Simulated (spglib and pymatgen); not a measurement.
NiPS3 structure problem

NiPS₃: monoclinic, a = 5.8195 Å, b = 10.0840 Å, c = 6.8960 Å, α = 90.00°, β = 106.22°, γ = 90.00°.

Task: Compute d for (-2 3 2) and (2 -1 3) and their interplanar angle.

Result: d(-2 3 2) = 2.010 Å, d(2 -1 3) = 1.518 Å, angle between normals 96.3°; both lie in the zone [11 10 -4].

Task: Compute d for (0 -1 3) and (-1 3 2) and their interplanar angle.

Result: d(0 -1 3) = 2.156 Å, d(-1 3 2) = 2.347 Å, angle between normals 64.6°; both lie in the zone [-11 -3 -1].

Task: Give the spacings of the planes (-1 2 3) and (320) and the angle between them.

Result: d(-1 2 3) = 2.079 Å, d(320) = 1.747 Å, angle between normals 87.7°; both lie in the zone [-6 9 -8].

Structure: Materials Project mp-676040, relaxed with DFT. By spglib and pymatgen, symprec 0.01 Å.
